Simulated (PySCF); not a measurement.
Gas-phase reaction: MoO3 + H2O2 = MoO2(OH)2 + O

Energies from PySCF, thermal terms from the rigid-rotor harmonic-oscillator model, ideal gas at 1 bar. † marks an energy on the PBE0/def2-TZVP geometry and frequencies. MP2 freezes the core. Open shells (unrestricted): O (multiplicity 3); the rest are closed-shell singlets. Spin-orbit splitting is ignored; it lowers the true energy and changes the entropy of O. Mo: scalar-relativistic def2 core potential, no spin-orbit coupling. MP2 isn't extrapolated to the basis-set limit. Strong static correlation: MoO3.

r2SCAN/def2-TZVP† gives ΔH°(298 K) = -152 kJ.

### Question
What do PBE0/def2-SVP†, MP2/def2-TZVPP†, MP2/def2-SVP† give?

### Answer
PBE0/def2-SVP†: -163 kJ; MP2/def2-TZVPP†: -111 kJ; MP2/def2-SVP†: -138 kJ. For scale, ΔH°(298 K) is -152 kJ at this level, -161 kJ at ωB97M-V/def2-TZVP†, and runs from -424 to 170 kJ over the 18 levels computed.
